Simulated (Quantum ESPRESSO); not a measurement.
```
CELL_PARAMETERS angstrom
      1.99730     1.15314     7.45367
     -1.99730     1.15314     7.45367
      0.00000    -2.30629     7.45367
ATOMIC_POSITIONS crystal
  N  0.50000 0.50000 0.50000
  Cl 0.00000 0.00000 0.00000
  Ba 0.23179 0.23179 0.23179
  Ba 0.76821 0.76821 0.76821
```

Cell and atoms were relaxed with LDA from Materials Project entry mp-1018099, within its symmetry.

Task: What does LDA (Quantum ESPRESSO, PseudoDojo norm-conserving, 84 Ry, without SOC) give for the electronic structure near the Fermi level?

Result: The LDA gap is direct, 0.74 eV at F. 

The structure is a Materials Project entry; no match was found in the copy of COD used, and its stability was not checked.
